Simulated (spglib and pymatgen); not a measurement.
Given:

```cif
data_AgAlP2Se6
_chemical_formula_sum 'Al1 Ag1 P2 Se6'
_space_group_name_H-M_alt 'P 1'
_space_group_IT_number 1
_cell_length_a 6.43089
_cell_length_b 6.43089
_cell_length_c 7.38618
_cell_angle_alpha 98.021
_cell_angle_beta 98.021
_cell_angle_gamma 120.036
loop_
_space_group_symop_operation_xyz
  'x, y, z'
loop_
_atom_site_label
_atom_site_type_symbol
_atom_site_fract_x
_atom_site_fract_y
_atom_site_fract_z
_atom_site_occupancy
Al1 Al 0.66706 0.33294 0.00000 1
Ag1 Ag 0.33298 0.66702 0.00000 1
P1 P 0.94948 0.94924 0.84147 1
P2 P 0.05076 0.05052 0.15853 1
Se1 Se 0.87919 0.56657 0.75627 1
Se2 Se 0.43343 0.12081 0.24373 1
Se3 Se 0.60895 0.96381 0.75574 1
Se4 Se 0.03619 0.39105 0.24426 1
Se5 Se 0.27666 0.23472 0.75711 1
Se6 Se 0.76528 0.72334 0.24289 1
```

What is the symmetry of this crystal? Give space group, standard cell and sites.

Monoclinic, point group 2, Pearson symbol mS20; the primitive cell holds 10 atoms. Sites, in one of the equivalent choices of origin:

Space group C2 (No. 5); a = 6.4274 Å, b = 11.1406 Å, c = 7.3862 Å, α = γ = 90.00°, β = 106.21°

```tsv
atom	site	symmetry	x	y	z
Al	2a	2	0.0000	0.3329	0.0000
Ag	2a	2	0.0000	0.6670	0.0000
P	4c	1	0.0506	0.9999	0.1585
Se	4c	1	0.2229	0.3437	0.7563
Se	4c	1	0.2136	0.1774	0.2443
Se	4c	1	0.2443	0.4790	0.2429
```

The structure is the DFT-relaxed one (GGA, GGA+U or r2SCAN) of Materials Project entry mp-1228964. (spglib and pymatgen; tolerance 0.01 Å.)
